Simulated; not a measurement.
## k-point convergence of GW for MoSeO (2H monolayer (Janus))

Wanted: mesh convergence of the gap correction in MoSeO (2H monolayer (Janus)).

Main program and level: unnamed code; G0W0 on LDA, plane waves, PAW; PAW set soft_1.

## (1) Starting point

The cell holds 3 atoms: 1 Mo, 1 O and 1 Se. Cell: a = 3.009 Å, b = 3.009 Å, c = 28.900 Å, α = 90.0°, β = 90.0°, γ = 120.0°. Vacuum lies along c.

The structure was relaxed with LDA. The runs that relaxed it are not among those shown. The Coulomb interaction is cut off across the vacuum.

## (2) The 3×3×1 mesh

Now the one-shot GW correction: screening in the RPA, then the self-energy of the levels asked for. This step takes PAW set soft_1 files.

The input, input.yaml:

```yaml
crystal:
  lattice:
    - [3.0092173086, 0.0, 0.0]
    - [-1.5046086543, 2.6060586348, 0.0]
    - [0.0, 0.0, 28.9]
  atoms:
    - { symbol: Mo, position: [0.3333333333, 0.6666666667, 0.5115069025] }
    - { symbol: O, position: [0.6666666667, 0.3333333333, 0.5492521945] }
    - { symbol: Se, position: [0.6666666667, 0.3333333333, 0.4507478055] }
  periodic: [true, true, false]
kpoints:
  mp_grid: { grid: [3, 3, 1] }
hamiltonian:
  xc: lda
  pseudopotentials: { kind: paw, paw: { folder: soft_1 }, xc_functional: pbe }
scf:
  occupations: { method: fixed }
gw:
  n_empty_bands: 204
  ecut_chi: 54.0
  qp_bands: [v2, c2]
  qp_kpoints: band_edges
  screening: { model: contour_deformation }
```

On the command line:

```sh
> dft run input.yaml --threads 4 --pin off --max-ram 17510MiB --backend cpu --events-out ev --progress --plain --runs-dir out
```

Numbers of over 12 decimals in the logs are rounded to 6 here.

What it wrote:

```text
Engine: dft, aarch64-unknown-linux-gnu
Pseudopotentials: kind: paw
Pseudopotential: Mo, paw, valence charge 14, recommended cutoff 420 eV (normal), soft_1/Mo.paw
Pseudopotential: O, paw, valence charge 6, recommended cutoff 420 eV (normal), soft_1/O.paw
Pseudopotential: Se, paw, valence charge 16, recommended cutoff 420 eV (normal), soft_1/Se.paw
Functional definition: SPW92
  exchange = slater_x
  correlation = pw_c
Crystal: 3 atoms, lattice volume = 226.639 Å³
Basis set: ecut = 420 eV, 4309 PW (Γ)
Bands: 22, of which v1, the nominal top of the filled ones, is band 18 counted from 1 (17 counted from 0)
Symmetry: 6 space group operations
Space group: P3m1 (ITA 156), of the structure as read, at distance tolerance 6.1e-5 Å
k-points: 3 of 9 (time reversal used)
Non-local potential: Mo, projectors of the file, l = 0: 3, l = 1: 2, l = 2: 2, l = 3: 1
Non-local potential: O, projectors of the file, l = 0: 2, l = 1: 2, l = 2: 1
Non-local potential: Se, projectors of the file, l = 0: 2, l = 1: 2, l = 2: 3, l = 3: 1
PAW form: soft (Blöchl's): semilocal exchange-correlation on the pseudo side does not see the compensation charge
PAW frozen core: Mo, regenerated for the run's functional, and the local potential with it (the file was generated under x = pbe(κ = 0.804, μ = 0.219515), c = pbe(β = 0.066725))
PAW frozen core: O, regenerated for the run's functional, and the local potential with it (the file was generated under x = pbe(κ = 0.804, μ = 0.219515), c = pbe(β = 0.066725))
PAW frozen core: Se, regenerated for the run's functional, and the local potential with it (the file was generated under x = pbe(κ = 0.804, μ = 0.219515), c = pbe(β = 0.066725))
PAW one-centre angular grid: Mo, 590 points (default); XC on 64 Gauss nodes
PAW one-centre angular grid: O, 110 points (default); XC on 64 Gauss nodes
PAW one-centre angular grid: Se, 590 points (default); XC on 64 Gauss nodes
Initial density: superposition of atomic densities (neutral atoms: chi_scale 0, normalization atom)
Initial wavefunctions: pseudopotential atomic-orbital guess
Functional: x = slater, c = lda
SCF iter   1: F=—  HF=-10785.265280 eV  |F-HF|=—  |Δ(HF+E_count)|=         —  Δρ=6.45e-2  dr2=1.18e1  ethr=3.10e-3  ⟨swp⟩=7.3  Hψ=387  notcnv=0  defer=6
preconditioner: auto → Resta (q_TF=auto, 2.008 Å⁻¹)  ε∞=1.9  [insulator: Δε(μ)=2.110 eV  Ē_g=10.946 eV  n_scr=18 (ndim 8)  ℏωp=10.5 eV  f_vac=0.775  ε∞_Penn≈1.9  vacuum switching on, ρ_ref=8.7e-3 e/Å³]
SCF iter   2: F=—  HF=-10784.327588 eV  |F-HF|=—  |Δ(HF+E_count)|=   9.38e-1  Δρ=7.17e-2  dr2=1.57e1  ethr=3.10e-3  ⟨swp⟩=5.0  Hψ=228  notcnv=0  defer=4
SCF iter   3: F=—  HF=-10782.623013 eV  |F-HF|=—  |Δ(HF+E_count)|=    1.70e0  Δρ=1.53e-2  dr2=1.27e0  ethr=3.10e-3  ⟨swp⟩=5.0  Hψ=184  notcnv=0  defer=6
SCF iter   4: F=—  HF=-10782.486575 eV  |F-HF|=—  |Δ(HF+E_count)|=   1.36e-1  Δρ=1.08e-2  dr2=5.89e-1  ethr=3.10e-3  ⟨swp⟩=3.3  Hψ=115  notcnv=0  defer=6
SCF iter   5: F=—  HF=-10782.422647 eV  |F-HF|=—  |Δ(HF+E_count)|=   6.39e-2  Δρ=5.63e-3  dr2=4.35e-2  ethr=1.63e-3  ⟨swp⟩=3.0  Hψ=110  notcnv=0  defer=6
SCF iter   6: F=—  HF=-10782.414566 eV  |F-HF|=—  |Δ(HF+E_count)|=   8.08e-3  Δρ=1.23e-3  dr2=2.06e-3  ethr=1.21e-4  ⟨swp⟩=3.3  Hψ=143  notcnv=0  defer=6
SCF iter   7: F=—  HF=-10782.414405 eV  |F-HF|=—  |Δ(HF+E_count)|=   1.61e-4  Δρ=3.55e-4  dr2=2.21e-4  ethr=5.72e-6  ⟨swp⟩=3.3  Hψ=143  notcnv=0  defer=6
SCF iter   8: F=—  HF=-10782.414390 eV  |F-HF|=—  |Δ(HF+E_count)|=   1.54e-5  Δρ=8.70e-5  dr2=1.25e-5  ethr=6.15e-7  ⟨swp⟩=3.7  Hψ=120  notcnv=0  defer=6
SCF iter   9: F=—  HF=-10782.414396 eV  |F-HF|=—  |Δ(HF+E_count)|=   6.56e-6  Δρ=2.30e-5  dr2=2.53e-6  ethr=3.47e-8  ⟨swp⟩=3.7  Hψ=146  notcnv=0  defer=6
SCF iter  10: F=—  HF=-10782.414396 eV  |F-HF|=—  |Δ(HF+E_count)|=   3.73e-8  Δρ=7.20e-6  dr2=1.52e-7  ethr=7.02e-9  ⟨swp⟩=3.7  Hψ=133  notcnv=0  defer=6
SCF iter  11: F=-10782.414396 eV  HF=-10782.414396 eV  |F-HF|=2.91e-11  |Δ(HF+E_count)|=   7.53e-9  Δρ=1.44e-6  dr2=5.99e-9  ethr=2.78e-10  ⟨swp⟩=12.0  Hψ=423  notcnv=0
SCF 1 converged in 11 iterations: F = -10782.414396 eV  dr2 = 5.99e-9
[...]
NSCF: frozen V_eff on 3 k-points
G₀W₀ screening: q 1/3
[... further progress lines ...]
NSCF: frozen V_eff on 1 k-points
SCF converged after 11 iterations
Free energy (F): -10782.414396 eV
Harris-Foulkes:  -10782.414396 eV  (|F-HF|=2.91e-11)
Internal energy: -10782.414396 eV  (E = F + TS)
E sigma→0 (E₀):  -10782.414396 eV
Fermi energy:    -5.483828 eV
--- Per-component energies (eV) ---
  E_band       = -1147.378388
  E_kinetic    = 703.027983
  E_local      = -90987.008089  (includes V_loc(G=0)·N_el)
  E_nonlocal   = -143.589071
  E_hartree    = 45040.823503
  E_xc         = -331.235495
  E_vxc        = -401.530532  (∫ρ·V_xc dr)
  E_paw        = -5296.154741  (= ΣΔE_a)
  E_vpaw       = -399.914655  (= ΣTr[D̂ρ^β])
  E_aug_tail   = 0.000448  (compensation charges beyond the density's cutoff)
  E_ewald      = 40228.933969
  E_core_change = 2.787097  (= ΣΔE_core)
  E_smearing   = -0.000000  (= −TS)
  E_closure    = 0.000000  (closes the sum)
  Σ components = -10782.414396   (vs F -10782.414396, Δ=0.00e0)
--- Band table (eV) ---
  k-point 0: bands = [... 14 lower, -9.5039, -7.2156, -7.2156, -5.4838, -3.3242, -3.3242, -2.4388, -2.4388]
  k-point 1: bands = [... 14 lower, -10.4094, -8.6932, -7.5073, -6.8794, -4.2718, -3.5452, -2.5351, -1.7150]
  k-point 2: bands = [... 14 lower, -10.4654, -9.7462, -8.6301, -6.6844, -4.5954, -3.1814, -2.1804, -1.7316]
--- G₀W₀: contour deformation, 7 samples at zero and on the imaginary axis and 1 off it, 9 q-points, 204 empty bands' worth ---
  eigenvalues of the whole cell's RPA ε∞ on this k-mesh (on a slab, of 1 + 4πα/V) = 1.1530, 3.9576, 3.9576; static W/v taken at q = 0 is 0.455213
  gw.qp_kpoints: band_edges: 3 of 3 stored k-points solved, in 1 pass; an edge of the gap read off the rows below is read off those points alone
    ik  band        ε_KS         Σx   Σc(E_QP)       V_xc       Z   E_QP_lin       E_QP  E_QP is
     0    17     -7.2156   -21.2709     1.7205   -20.0051  0.7085    -6.7675    -6.7610  root
     0    18     -5.4838   -21.5849     1.8866   -20.0724  0.7034    -5.1127    -5.1098  root
     0    19     -3.3242   -16.4439    -4.3830   -22.0171  0.7000    -2.0781    -2.1341  root
     0    20     -3.3242   -16.4439    -4.3830   -22.0171  0.7000    -2.0781    -2.1341  root
     1    17     -7.5073   -20.4035     2.0586   -18.6607  0.7141    -7.1948    -7.1915  root
     1    18     -6.8794   -21.2559     2.1615   -19.4242  0.7018    -6.5526    -6.5496  root
     1    19     -4.2718   -14.4803    -3.9902   -19.4393  0.7139    -3.2627    -3.3029  root
     1    20     -3.5452   -16.0947    -4.2720   -21.5029  0.6962    -2.3702    -2.4090  root
     2    17     -8.6301   -22.4413     3.6013   -19.0052  0.6880    -8.4657    -8.4649  root
     2    18     -6.6844   -20.1275     1.3128   -19.2409  0.7129    -6.2625    -6.2582  root
     2    19     -4.5954   -15.7134    -4.2684   -21.0655  0.6997    -3.4505    -3.5118  root
     2    20     -3.1814   -14.6871    -4.2202   -19.9155  0.7094    -2.1361    -2.1732  root
```

It took 14 s on 4 threads of Arm Neoverse V1, shared host; peak memory 1.1 GiB.

Reading the cycles: dr2 is the Hartree energy of the density residual (eV), the measure of convergence; HF is the Harris–Foulkes estimate of the energy, which meets the free energy F at convergence.

Numbers from this step:

| Item | Value |
| --- | --- |
| bands summed | 222 |
| plane waves in the screening matrix | 197 |
| q-points in the mesh | 9 |
| G0W0 gap on the mesh | 1.598 eV |
| k of the valence top | 0, 0, 0 |
| k of the conduction bottom | 0.3333, 0.3333, 0 |
| starting gap on the mesh | 0.8884 eV |
| Z at the valence top | 0.7034 |
| Z at the conduction bottom | 0.6997 |
| least direct G0W0 gap on the computed points | 2.746 eV |

The gap on the mesh goes from 0.89 eV to 1.60 eV, a correction of +0.71 eV. Between the two edge states, bare exchange in place of the xc potential would open the gap by 6.86 eV, and correlation takes back 6.15 eV.

## (3) The 6×6×1 mesh

A second mesh at equal bands and cutoff isolates the sampling error.

input.yaml, as its differences from that of step 2:

```diff
@@ -11,3 +11,3 @@
 kpoints:
-  mp_grid: { grid: [3, 3, 1] }
+  mp_grid: { grid: [6, 6, 1] }
 hamiltonian:
```

What it wrote:

```text
[...]
Crystal: 3 atoms, lattice volume = 226.639 Å³
Basis set: ecut = 420 eV, 4309 PW (Γ)
Bands: 22, of which v1, the nominal top of the filled ones, is band 18 counted from 1 (17 counted from 0)
[... 1 set-up line left out ...]
[...]
k-points: 7 of 36 (time reversal used)
[...]
SCF iter   1: F=—  HF=-10785.305940 eV  |F-HF|=—  |Δ(HF+E_count)|=         —  Δρ=6.52e-2  dr2=1.19e1  ethr=3.10e-3  ⟨swp⟩=7.6  Hψ=924  notcnv=0  defer=14
[...]
SCF iter  11: F=-10782.376968 eV  HF=-10782.376968 eV  |F-HF|=2.52e-8  |Δ(HF+E_count)|=   1.00e-8  Δρ=2.31e-6  dr2=2.98e-8  ethr=2.78e-10  ⟨swp⟩=10.9  Hψ=901  notcnv=0
SCF 1 converged in 11 iterations: F = -10782.376968 eV  dr2 = 2.98e-8
[...]
NSCF: frozen V_eff on 7 k-points
G₀W₀ screening: q 1/7
[... further progress lines ...]
SCF converged after 11 iterations
Free energy (F): -10782.376968 eV
[...]
0    17     -7.2311   -21.1055     1.4206   -20.0726  0.7210    -6.8469    -6.8433  root
     0    18     -5.5031   -21.1638     1.4464   -20.0705  0.7153    -5.1521    -5.1500  root
     0    19     -3.3495   -16.7219    -4.1027   -22.0518  0.7089    -2.0662    -2.1224  root
     0    20     -3.3495   -16.7219    -4.1027   -22.0518  0.7089    -2.0662    -2.1224  root
     1    17     -7.5086   -20.5769     1.4731   -19.4355  0.7208    -7.1795    -7.1769  root
     1    18     -6.0261   -21.8720     1.7780   -20.4602  0.7123    -5.6626    -5.6599  root
     1    19     -3.8789   -14.3613    -3.7618   -19.2211  0.7300    -2.7356    -2.7809  root
     1    20     -3.2940   -16.4337    -3.8095   -21.4028  0.7100    -2.0798    -2.1344  root
[...]
6    17     -8.5989   -22.4185     3.4981   -18.9880  0.6917    -8.5314    -8.5312  root
     6    18     -6.7435   -19.8383     0.9534   -19.2830  0.7219    -6.3486    -6.3453  root
     6    19     -4.6234   -16.1670    -3.7586   -21.0827  0.7166    -3.4186    -3.4663  root
     6    20     -3.1794   -14.6817    -4.1328   -19.9253  0.7139    -2.0254    -2.0686  root
[key lines of the parts left out:]
Fermi energy:    -5.503126 eV
```

Elapsed: 52 s, on 4 threads; peak memory 1.5 GiB.

Numbers from this step:

```
bands summed                                 : 222
plane waves in the screening matrix          : 197
q-points in the mesh                         : 36
G0W0 gap on the mesh                         : 1.684 eV
k of the valence top                         : 0, 0, 0
k of the conduction bottom                   : 0.3333, 0.3333, 0
starting gap on the mesh                     : 0.8797 eV
Z at the valence top                         : 0.7153
Z at the conduction bottom                   : 0.7166
least direct G0W0 gap on the computed points : 2.879 eV
```

Against the run with 3×3×1 mesh, 204 empty bands, screening to 54 eV, PAW set soft_1 files, the gap moves by +0.09 eV.

## (4) The 9×9×1 mesh

input.yaml, as its differences from that of step 3:

```diff
@@ -11,3 +11,3 @@
 kpoints:
-  mp_grid: { grid: [6, 6, 1] }
+  mp_grid: { grid: [9, 9, 1] }
 hamiltonian:
```

What it wrote:

```text
[...]
Crystal: 3 atoms, lattice volume = 226.639 Å³
Basis set: ecut = 420 eV, 4309 PW (Γ)
Bands: 22, of which v1, the nominal top of the filled ones, is band 18 counted from 1 (17 counted from 0)
[... 1 set-up line left out ...]
[...]
k-points: 12 of 81 (time reversal used)
[...]
1    20     -3.2543   -16.7961    -3.9447   -21.9369  0.7071    -1.9995    -2.0583  root
[...]
11    17     -8.5994   -22.4299     3.4988   -18.9897  0.6900    -8.5409    -8.5409  root
    11    18     -6.7448   -19.7948     0.9127   -19.2830  0.7228    -6.3469    -6.3439  root
    11    19     -4.6245   -16.2076    -3.7173   -21.0827  0.7174    -3.4196    -3.4667  root
    11    20     -3.1804   -14.6771    -4.1330   -19.9252  0.7136    -2.0177    -2.0653  root
[key lines of the parts left out:]
SCF converged after 11 iterations
Free energy (F): -10782.376131 eV
Fermi energy:    -5.503433 eV
```

It took 2.8 min on 4 threads; peak memory 1.5 GiB; 11 min of CPU time.

This step gave:

```
bands summed                                 : 222
plane waves in the screening matrix          : 197
G0W0 gap on the mesh                         : 1.683 eV
k of the valence top                         : 0, 0, 0
k of the conduction bottom                   : 0.3333, 0.3333, 0
starting gap on the mesh                     : 0.8789 eV
least direct G0W0 gap on the computed points : 2.877 eV
```

Against the run with 6×6×1 mesh, 204 empty bands, screening to 54 eV, PAW set soft_1 files, the gap moves by −0.001 eV.

## (5) The meshes together

Times are wall times on 4 threads of Arm Neoverse V1, shared host, good to a factor of about two.

```tsv
mesh	points	irreducible	start (eV)	G0W0 (eV)	shift (eV)	mean of 1 + 4πα/V (set by the cell height)	time
3×3×1	9	3	0.888	1.598	+0.710	3.02	14 s
6×6×1	36	7	0.880	1.684	+0.804	2.98	52 s
9×9×1	81	12	0.879	1.683	+0.804	3.00	2.8 min
```

## (6) Outcome

| Quantity | Value |
| --- | --- |
| 3×3×1 | 1.598 eV (shift +0.710) |
| 6×6×1 | 1.684 eV (shift +0.804) |
| 9×9×1 | 1.683 eV (shift +0.804) |
| settings | LDA start, 204 empty bands, 54 eV |

In words: The shift is +0.71 eV on 3×3×1 and +0.80 eV on 9×9×1; the last step moves it by +0.000 eV. The mean of 1 + 4πα/V (set by the cell height) ranges from 2.98 to 3.02 and ends at 3.00. From 9 to 81 points the time grows 12-fold. Bands and cutoff are modest here, so the values stand off the basis limit. The mesh in the plane is coarse for a sheet; gap and any exciton binding can still move on denser ones. The many-body steps are scalar-relativistic: spin-orbit coupling is not in them.

[Paths, hosts, dates, memory and timing lines, banners, echoed tables and standing remarks are left out of the program output.]

[Logs are printed without paths, hosts, clocks, repeated set-up lines and the standing remarks that a program may print on its own settings, such as how far it seeks lower states.]

[Runs of the session that timed out or met a known fault of the program may be left out.]

[Cells called generated may have been cut or substituted from an entry of the Crystallography Open Database or the Materials Project.]

[Hosts, paths, dates, database ids (printed as entryN), source tags and the programs' standing remarks are cut or masked in the printed files.]
